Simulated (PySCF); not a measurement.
Gas-phase reaction: 4 C₂H₅ + 4 CH → 3 C₄H₈ (isobutene)

Energies from PySCF (xtb for GFN2), thermal terms from the rigid-rotor harmonic-oscillator model, ideal gas at 1 bar. 'Table' is the NASA 1993 thermochemical table (part measured, part estimated). S°(298 K) at PBE0/def2-TZVP differs from the NASA 1993 table for C₂H₅ (+9 J/mol/K); whether the harmonic model or the table's entry is off was not settled. † marks an energy on the PBE0/def2-TZVP geometry and frequencies; other levels use their own. 6-31G* has spherical d functions here. Open shells (unrestricted): C₂H₅ (multiplicity 2), CH (multiplicity 2, electronic degeneracy 4); the rest are closed-shell singlets. GFN2 has no spin-polarisation term. Spin-orbit splitting is ignored; it lowers the true energy and changes the entropy of CH. B3LYP is the form with VWN-RPA correlation. The harmonic model lacks anharmonicity and excited electronic states, which grow with temperature; levels with a mode under 35 cm⁻¹ are left out. Internal rotation in C₂H₅, C₄H₈ (isobutene) is treated as a harmonic vibration of one conformer, which makes the entropy rough. The table's entry may be an old estimate for C₂H₅, CH (not checked at source). Warning, spin contamination: CH (B3LYP/def2-TZVP†, PBE/def2-SVP, PBE/def2-TZVP†, r2SCAN/def2-TZVP†, ωB97M-V/def2-TZVP†, ωB97X-V/def2-TZVP†).

```csv
level,"ΔH°(298 K), kJ",minus table,"ΔG°(1400 K), kJ"
table,-2915.3,-,-1723.4
B3LYP/6-31G*,-2859.1,56.2,-1589.1
B3LYP/def2-TZVP†,-2804.8,110.5,-1534.5
GFN2-xTB,-3488.8,-573.5,-2230.0
PBE/def2-SVP,-3049.1,-133.8,-1785.2
PBE/def2-TZVP†,-2975.7,-60.4,-1705.4
r2SCAN/def2-TZVP†,-2861.6,53.7,-1591.3
ωB97M-V/def2-TZVP†,-2916.1,-0.8,-1645.9
ωB97X-V/def2-TZVP†,-2903.3,12.0,-1633.1
```
